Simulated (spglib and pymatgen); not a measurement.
# Ta₆Ni₁₆Ge₇: one structure

Space group Fm-3m (No. 225); a = 11.467 Å, b = 11.467 Å, c = 11.467 Å, α = 90.00°, β = 90.00°, γ = 90.00°

| atom | site | symmetry | x | y | z |
|---|---|---|---|---|---|
| Ta | 24e | 4m.m | 0.0000 | 0.0000 | 0.1991 |
| Ni | 32f | .3m | 0.3828 | 0.3828 | 0.3828 |
| Ni | 32f | .3m | 0.1661 | 0.1661 | 0.1661 |
| Ge | 24d | m.mm | 0.0000 | 0.2500 | 0.2500 |
| Ge | 4b | m-3m | 0.5000 | 0.5000 | 0.5000 |

Task: List the spots of the zero-order Laue zone for the beam along [211].

Result: one of each Friedel pair, out to 0.52 1/Å (kinematic intensities, thin crystal, no double diffraction; above 0.5 % of the strongest):

```
hkl      g (1/Å)  d (Å)  I (%)
-------  -------  -----  -----
0 2 -2     0.247  4.054    1.0
1 1 -3     0.289  3.458    0.6
1 -3 1     0.289  3.458    0.6
2 -2 -2    0.302  3.310    2.2
2 0 -4     0.390  2.564    1.1
2 -4 0     0.390  2.564    1.1
3 -3 -3    0.453  2.207     60
0 4 -4     0.493  2.027    100
3 -1 -5    0.516  1.938    2.9
3 -5 -1    0.516  1.938    2.9
1 3 -5     0.516  1.938    2.9
1 -5 3     0.516  1.938    2.9
```

Structure: Materials Project mp-582719, relaxed with DFT. Worked out with spglib and pymatgen to 0.01 Å.
